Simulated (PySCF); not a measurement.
Gas-phase reaction: 2 NO₂ = N₂ + 4 O

Computed with PySCF (xtb for GFN2) and rigid-rotor harmonic-oscillator thermochemistry at 1 bar. 'Table' is the NASA 1993 thermochemical table (part measured, part estimated). † marks an energy on the PBE0/def2-TZVP geometry and frequencies; other levels use their own. MP2 and CCSD(T) freeze the core. Open shells (unrestricted): NO₂ (multiplicity 2), O (multiplicity 3, electronic degeneracy 9); the rest are closed-shell singlets. GFN2 has no spin-polarisation term. Spin-orbit splitting is ignored; it lowers the true energy and changes the entropy of O. B3LYP is the form with VWN-RPA correlation. MP2 isn't extrapolated to the basis-set limit; its ΔH°(298 K) is 921.2 kJ in def2-SVP and 985.7 kJ in def2-TZVPP. CCSD(T) isn't extrapolated to the basis-set limit; its ΔH°(298 K) is 797.2 kJ in def2-SVP and 848.6 kJ in def2-TZVPP. The harmonic model lacks anharmonicity and excited electronic states, which grow with temperature; levels with a mode under 35 cm⁻¹ are left out.

| level | ΔH°(298 K), kJ | minus table | ΔG°(2500 K), kJ |
|---|---|---|---|
| table | 928.3 | - | -26.8 |
| B3LYP/def2-TZVP† | 965.9 | 37.6 | -0.2 |
| CCSD(T)/def2-TZVPP† | 848.6 | -79.7 | -117.6 |
| GFN2-xTB | 2546.8 | 1618.5 | 1582.7 |
| HF/def2-TZVP† | -37.4 | -965.7 | -1003.6 |
| MP2/def2-SVP† | 921.2 | -7.1 | -44.9 |
| r2SCAN/def2-TZVP† | 1055.0 | 126.7 | 88.8 |
| LDA/def2-TZVP† | 1570.1 | 641.8 | 604.0 |
| ωB97M-V/def2-TZVP† | 936.9 | 8.6 | -29.3 |
| ωB97X-V/def2-TZVP† | 969.5 | 41.2 | 3.3 |
